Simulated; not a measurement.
Cartesian coordinates (Å):
```xyz
5

O      1.9451    -0.3594    -0.0210
C      0.8218    -0.0522    -0.0072
C     -0.5619     0.1384     0.0066
O     -1.2704    -0.9056    -0.0050
H     -0.9346     1.1788     0.0267
```
Charge 0, spin multiplicity 2.

Level of theory: frozen-core CCSD(T)/cc-pVTZ // PBE-D3(BJ)/def2-TZVP run with an electronic-structure code.

```
Property                        Value
----------------------  -------------
HF energy               -226.05453 Ha
MP2 correlation energy    -0.73084 Ha
```

Problem. Estimate the CCSD correlation energy, the (T) correction, the total energy and the T1 diagnostic.

Solution. 
```json
{
 "CCSD correlation energy": "-0.74627 Ha",
 "(T) correction": "-0.03636 Ha",
 "CCSD(T) total energy": "-226.83717 Ha",
 "T1 diagnostic": "0.031"
}
```
